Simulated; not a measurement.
Consider the strain energy of AlP, cell A over cell B. The value is E(A) − E(B), in meV per atom.

A: AlP (wurtzite, P6₃mc), 4 atoms in the cell, strained: lattice held at the given values; this is a cell whose start was taken from, or built on, an entry of a structure database, and that this text hasn't matched to a measured one, k-point mesh 9×9×5 on the run's own vectors.
```
CELL_PARAMETERS angstrom
      4.01802     0.00000     0.00000
     -2.00901     3.47971     0.00000
      0.00000     0.00000     6.21461
ATOMIC_POSITIONS crystal
  Al 0.33333 0.66667 0.99560
  Al 0.66667 0.33333 0.49560
  P  0.33333 0.66667 0.37940
  P  0.66667 0.33333 0.87940
```

B: AlP (wurtzite, P6₃mc), 4 atoms in the cell, strained: lattice held at the given values; this is a cell whose start was taken from, or built on, an entry of a structure database, and that this text hasn't matched to a measured one, k-point mesh 9×9×5 on the run's own vectors.
```
CELL_PARAMETERS angstrom
      3.86348     0.00000     0.00000
     -1.93174     3.34587     0.00000
      0.00000     0.00000     6.34144
ATOMIC_POSITIONS crystal
  Al 0.33333 0.66667 0.00007
  Al 0.66667 0.33333 0.50007
  P  0.33333 0.66667 0.37493
  P  0.66667 0.33333 0.87493
```

Plane-wave PAW calculations with the program, its default PAW set, cutoff 420 eV. The structures are at rest with PBE, within the held lattices; other levels are single points on them. HSE06 runs on coarser k-point meshes, mended by the PBE difference between the two meshes. Neutral cells; Fermi-Dirac smearing of at most 0.05 eV in the solids, energies taken to zero width. The lattices are those relaxed with PBE or held as stated, so at other levels the solids can be strained, which adds to the spread. A dispersion term (D3(BJ), or D4 for r2SCAN) was computed beside these levels and is taken off wherever the name lacks it. The PAW files were made for PBE and serve at the other functionals too. Space groups of crystals are read within 0.01 Å. Static lattices, no vibrational contributions.

Q: Give the value at the level HSE06.

A: 38 meV/atom for A less B, so AlP (wurtzite, P6₃mc) (B) lies lower.

Q: List the value at the remaining levels and say how far they part.

A: 
```tsv
Level	value (meV/atom)	less HSE06
PBE	25	-13
```

The levels shown span 13 meV/atom, from PBE (25) to HSE06 (38).
